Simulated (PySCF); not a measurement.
Gas-phase reaction: GeF4 + S2 = GeS + SF4

Computed with PySCF and rigid-rotor harmonic-oscillator thermochemistry at 1 bar. † marks an energy on the PBE0/def2-TZVP geometry and frequencies; other levels use their own. Open shells (unrestricted): S2 (multiplicity 3); the rest are closed-shell singlets. B3LYP is the form with VWN-RPA correlation. Ge: all electrons, no relativistic terms.

LDA/def2-TZVP† gives ΔH°(298 K) = 304 kJ.

**Question.** What do PBE0/def2-SVP†, PBE/def2-SVP, B3LYP/def2-TZVP† give?

**Answer.** PBE0/def2-SVP†: 476 kJ; PBE/def2-SVP: 420 kJ; B3LYP/def2-TZVP†: 404 kJ. For scale, ΔH°(298 K) is 304 kJ at this level, 392 kJ at ωB97M-V/def2-TZVP†, and runs from -38 to 587 kJ over the 20 levels computed.
